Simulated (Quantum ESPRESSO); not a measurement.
Rb3AsF6, space group Fm-3m (No. 225):

```
Rb3AsF6
1.0
    0.00000     4.64627     4.64627
    4.64627     0.00000     4.64627
    4.64627     4.64627     0.00000
Rb As F
3 1 6
Direct
  0.75000   0.75000   0.75000
  0.25000   0.25000   0.25000
  0.50000   0.50000   0.50000
  0.00000   0.00000   0.00000
  0.77976   0.22024   0.22024
  0.22024   0.77976   0.77976
  0.22024   0.77976   0.22024
  0.77976   0.22024   0.77976
  0.22024   0.22024   0.77976
  0.77976   0.77976   0.22024
```
Geometry: a computed entry of the Materials Project; it was not checked against measured cells. It is Rb3AsF6 in Fm-3m; whether this form has been observed was not checked. Stability against distortions was not tested. Forces on the atoms reach 0.13 eV/Å at this level.

| site | Wyckoff letter | site symmetry |
|---|---|---|
| Rb1 | c | -43m |
| Rb2 | b | m-3m |
| As | a | m-3m |
| F | e | 4mm |

Cores are frozen. Against all-electron runs on small test molecules, this scheme's |Vzz| missed by −6 to +4 % (−29 % in KF) on F.

### Question
Where does symmetry force the field gradient to vanish or to be axial, and what does the PAW reconstruction of the field gradient on a scalar-relativistic PBE ground state (a modified build of Quantum ESPRESSO, JTH datasets) give?

### Answer
```tsv
site	by symmetry	Vzz (a.u.)	η_Q
Rb1	vanishes (cubic site)	0	–
Rb2	vanishes (cubic site)	0	–
As	vanishes (cubic site)	0	–
F	axial, η = 0 (an axis of order 3 or more)	0.628	0.00
```
